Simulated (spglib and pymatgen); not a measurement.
Space group P2₁3 (No. 198); a = b = c = 6.6917 Å, α = β = γ = 90.00°

```csv
atom,site,symmetry,x,y,z
Ba,4a,.3.,0.8848,0.8848,0.8848
Si,4a,.3.,0.5972,0.5972,0.5972
Pt,4a,.3.,0.1555,0.1555,0.1555
```

In the conventional cell, repeated periodically, the Pt atom at (0.1555, 0.1555, 0.1555) of the first cell is replaced by Sc; no atom relaxes.

Question: Which space group has the crystal after this change?

Answer: Trigonal, point group 3 (order 3, from 12), Pearson symbol hR12. (No energy is implied.) Sites in one of the equivalent settings:

Space group R3, hexagonal axes (No. 146); a = 9.464 Å, b = 9.464 Å, c = 11.590 Å, α = 90.00°, β = 90.00°, γ = 120.00°

| atom | site | symmetry | x | y | z |
|---|---|---|---|---|---|
| Ba | 3a | 3. | 0.0000 | 0.0000 | 0.8848 |
| Ba | 9b | 1 | 0.0768 | 0.4232 | 0.0384 |
| Si | 3a | 3. | 0.0000 | 0.0000 | 0.5972 |
| Si | 9b | 1 | 0.2685 | 0.2315 | 0.1342 |
| Sc | 3a | 3. | 0.0000 | 0.0000 | 0.1555 |
| Pt | 9b | 1 | 0.0630 | 0.6260 | 0.2815 |

Coordinates from mp-1101912 of the Materials Project (computed, not measured). Analysis: spglib and pymatgen, 0.01 Å.
